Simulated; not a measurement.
Defect: Rh vacancy in TiRh3 (Pm-3m), neutral cell. These are PBE, PAW (plane waves to 420 eV) values and carry that method's errors.

32-site cell at the relaxed PBE lattice, a 2×2×2 k-point mesh shifted by half a step, smearing 0.10 eV, spin-restricted, no finite-size correction. Energies are static. Forms of the defect that were not tried may lie lower.

One image of a converged migration path:

```yaml
crystal:
  lattice:
    - [7.69931, 0.00000, 0.00000]
    - [0.00000, 7.69931, 0.00000]
    - [0.00000, 0.00000, 7.69931]
  atoms:
    - { symbol: Ti, position: [0.00271, 0.00653, 0.00180] }
    - { symbol: Ti, position: [0.99711, 0.99408, 0.49934] }
    - { symbol: Ti, position: [0.00265, 0.49322, 0.00180] }
    - { symbol: Ti, position: [0.99713, 0.50571, 0.49934] }
    - { symbol: Ti, position: [0.50420, 0.98236, 0.00849] }
    - { symbol: Ti, position: [0.50084, 0.00645, 0.50514] }
    - { symbol: Ti, position: [0.50421, 0.51737, 0.00856] }
    - { symbol: Ti, position: [0.50077, 0.49337, 0.50514] }
    - { symbol: Rh, position: [0.25323, 0.24987, 0.50696] }
    - { symbol: Rh, position: [0.24587, 0.74986, 0.00245] }
    - { symbol: Rh, position: [0.24901, 0.74989, 0.49112] }
    - { symbol: Rh, position: [0.74834, 0.24988, 0.00139] }
    - { symbol: Rh, position: [0.75100, 0.24987, 0.49941] }
    - { symbol: Rh, position: [0.75324, 0.74985, 0.00063] }
    - { symbol: Rh, position: [0.74677, 0.74988, 0.50230] }
    - { symbol: Rh, position: [0.99895, 0.24991, 0.25340] }
    - { symbol: Rh, position: [0.00945, 0.24988, 0.75321] }
    - { symbol: Rh, position: [0.00104, 0.74984, 0.24772] }
    - { symbol: Rh, position: [0.98810, 0.74985, 0.75031] }
    - { symbol: Rh, position: [0.50058, 0.24986, 0.24471] }
    - { symbol: Rh, position: [0.42050, 0.24986, 0.83359] }
    - { symbol: Rh, position: [0.49917, 0.74994, 0.25459] }
    - { symbol: Rh, position: [0.50205, 0.74991, 0.74812] }
    - { symbol: Rh, position: [0.24962, 0.00928, 0.24705] }
    - { symbol: Rh, position: [0.24174, 0.98327, 0.74333] }
    - { symbol: Rh, position: [0.24966, 0.49050, 0.24708] }
    - { symbol: Rh, position: [0.24179, 0.51648, 0.74332] }
    - { symbol: Rh, position: [0.75107, 0.99658, 0.25169] }
    - { symbol: Rh, position: [0.74249, 0.00967, 0.75212] }
    - { symbol: Rh, position: [0.75099, 0.50319, 0.25173] }
    - { symbol: Rh, position: [0.74242, 0.49006, 0.75210] }
```

Which atoms (counted from 1) feel the largest forces?


```tsv
atom	element	Fx	Fy	Fz (eV/Å)
21	Rh	0.69	0.00	-0.65
5	Ti	-0.07	0.05	0.02
7	Ti	-0.07	-0.04	0.02
27	Rh	0.01	-0.06	0.05
25	Rh	0.01	0.06	0.05
24	Rh	-0.03	-0.01	0.07
26	Rh	-0.03	0.01	0.06
11	Rh	-0.02	0.00	0.05
```
